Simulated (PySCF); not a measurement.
Gas-phase reaction: GeH2Cl2 + 2 CH3 → CH3GeH3 + CH2Cl2

Method: PySCF energies plus ideal-gas RRHO corrections (1 bar). † marks an energy on the PBE0/def2-TZVP geometry and frequencies; other levels use their own. MP2 freezes the core. 6-31G* has spherical d functions here. Open shells (unrestricted): CH3 (multiplicity 2); the rest are closed-shell singlets. B3LYP is the form with VWN-RPA correlation. Ge: all electrons, no relativistic terms. MP2 isn't extrapolated to the basis-set limit.

B3LYP/6-31G* gives ΔH°(298 K) = -130 kJ.

Task: What do MP2/def2-TZVPP†, PBE/def2-SVP, HF/def2-TZVP† give?

Result: MP2/def2-TZVPP†: -141 kJ; PBE/def2-SVP: -153 kJ; HF/def2-TZVP†: 25 kJ. For scale, ΔH°(298 K) is -130 kJ at this level, -139 kJ at ωB97M-V/def2-TZVP†, and runs from -232 to 25 kJ over the 20 levels computed († marks an energy on the PBE0/def2-TZVP geometry).
